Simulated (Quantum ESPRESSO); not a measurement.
Consider BAs (F-43m).

```xyz
2
Lattice="0.0000 2.3885 2.3885 2.3885 0.0000 2.3885 2.3885 2.3885 0.0000" Properties=species:S:1:pos:R:3 pbc="T T T"
As    3.5827    3.5827    3.5827
B     0.0000    0.0000    0.0000
```

Absorber: atom 2, with 4 As at 2.07 Å (tetrahedral, site symmetry -43m). Method: Quantum ESPRESSO XSpectra, PBE, full core hole (charged cell), 12-atom cell with 5.9 Å between holes, 5×4×5 k points, dipole transitions, Lorentzian half width 0.3 eV up to 4 eV, rising linearly to 2.5 eV at 25 eV (counted from xe0, 0.7 eV below the zero used here).

Predict the near-edge structure at the B K edge.

Main maxima up to 24 eV above the zero (height): 1.9 eV (2.07), 3.3 eV (1.97), 14.0 eV (0.67) and 22.4 eV (0.65). A K edge sees empty p states on the absorber. The total-energy difference plus the lowest empty eigenvalue puts the zero at 194.81 eV. One term is added: -5.59 eV, since the hole is spin-paired here and a spin-polarised one costs that much less in the free atom (computed apart). The photon energy is then 189.22 eV. The functional and the charged cell's background leave an error of a few eV in such absolute values.

The B K spectrum (energy from the lowest empty level; intensity scaled to a mean of 1 over the first 20 eV; the points at xe0, where the cut of filled states can leave a spike, are interpolated):

```
E (eV)  intensity
  -2.0       0.06
  -1.5       0.08
  -1.0       0.12
  -0.5       0.21
   0.0       0.48
   0.5       1.11
   1.0       1.77
   1.5       2.02
   2.0       2.06
   2.5       1.72
   3.0       1.84
   3.5       1.91
   4.0       1.70
   4.5       1.58
   5.0       1.36
   5.5       1.30
   6.0       1.23
   6.5       1.14
   7.0       1.13
   7.5       1.08
   8.0       0.99
   8.5       0.95
   9.0       0.96
   9.5       0.97
  10.0       0.96
  10.5       0.89
  11.0       0.78
  11.5       0.68
  12.0       0.63
  12.5       0.63
  13.0       0.64
  13.5       0.66
  14.0       0.67
  14.5       0.66
  15.0       0.63
  15.5       0.59
  16.0       0.54
  16.5       0.50
  17.0       0.49
  17.5       0.48
  18.0       0.49
  18.5       0.51
  19.0       0.53
  19.5       0.55
  20.0       0.58
  20.5       0.61
  21.0       0.63
  21.5       0.64
  22.0       0.65
  22.5       0.65
  23.0       0.65
  23.5       0.64
  24.0       0.64
  24.5       0.63
  25.0       0.62
  25.5       0.61
  26.0       0.61
  26.5       0.60
  27.0       0.59
  27.5       0.59
  28.0       0.58
  28.5       0.57
  29.0       0.56
  29.5       0.56
  30.0       0.55
  30.5       0.54
  31.0       0.53
  31.5       0.51
  32.0       0.50
```

The holes are only 5.9 Å apart, so the shape is probably not converged with cell size; no larger cell was run here. The structure is a published determination, not relaxed.

Measured cost of this study's runs, whether or not they are used above (PBE, BAs, cutoff 56 Ry), on shared hosts:

| program | run | atoms | k-mesh | core hole | hardware | wall time |
| --- | --- | --- | --- | --- | --- | --- |
| Quantum ESPRESSO's pw.x | SCF | 2 | 10×10×10 | – | 4 MPI ranks of Intel Xeon 6975P-C (Granite Rapids) | 2.8 s |
| Quantum ESPRESSO's pw.x | SCF | 12 | 4×3×4 | FCH | 4 MPI ranks of Intel Xeon 6975P-C (Granite Rapids) | 22 s |
| Quantum ESPRESSO's xspectra.x | a stored spectrum broadened anew | 12 | 5×4×5 | FCH | 1 thread of Intel Xeon 6975P-C (Granite Rapids) | 3.4 s |

Each time is that of one step. Some steps read the files of earlier runs, which need not all be listed here.

[Banner, clock and machine lines of the logs are left out without a mark of their own.]

[Logs are printed without paths, hosts, clocks, repeated set-up lines and the standing remarks that a program may print on its own settings, such as how far it seeks lower states.]

[Hosts, paths, dates, database ids (printed as entryN), source tags and the programs' standing remarks are cut or masked in the printed files.]

[Lists of maxima count a maximum above −3 eV only where it reaches 4 % of the highest in the window and stands out from its surroundings by 2 % of it (1.5 % where it reaches 55 %); shoulders and weaker maxima are passed over, and of the rest the first, up to two pre-edge ones and the few strongest are named.]

[This study's Quantum ESPRESSO runs used version 7.5.]
